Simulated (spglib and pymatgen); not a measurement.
**AlCuBr4: one structure**

```yaml
crystal:
  lattice:
    - [5.74471, 0.00000, 0.00000]
    - [0.00000, 5.74471, 0.00000]
    - [0.00000, 0.00000, 10.56516]
  atoms:
    - { symbol: Al, position: [0.00000, 0.50000, 0.75000] }
    - { symbol: Al, position: [0.50000, 0.00000, 0.25000] }
    - { symbol: Cu, position: [0.50000, 0.50000, 0.00000] }
    - { symbol: Cu, position: [0.50000, 0.50000, 0.50000] }
    - { symbol: Br, position: [0.23213, 0.73946, 0.87375] }
    - { symbol: Br, position: [0.73946, 0.76787, 0.12625] }
    - { symbol: Br, position: [0.76787, 0.26054, 0.87375] }
    - { symbol: Br, position: [0.26054, 0.23213, 0.12625] }
    - { symbol: Br, position: [0.23213, 0.26054, 0.62625] }
    - { symbol: Br, position: [0.73946, 0.23213, 0.37375] }
    - { symbol: Br, position: [0.76787, 0.73946, 0.62625] }
    - { symbol: Br, position: [0.26054, 0.76787, 0.37375] }
```

**Question.** Compute the reciprocal basis b1, b2, b3 (a_i·b_j = 2π δ_ij).

**Answer.** rows in 1/Å:
```
1.0937  0.0000  0.0000
0.0000  1.0937  0.0000
0.0000  0.0000  0.5947
```

Zone volume 0.7114 Å⁻³.

**Question.** How many irreducible k-points remain of a Γ-centred 6×6×4 mesh, with time reversal?

**Answer.** 30 of 144.

Structure: Materials Project mp-1102536, relaxed with DFT. Analysis: spglib and pymatgen, 0.01 Å.
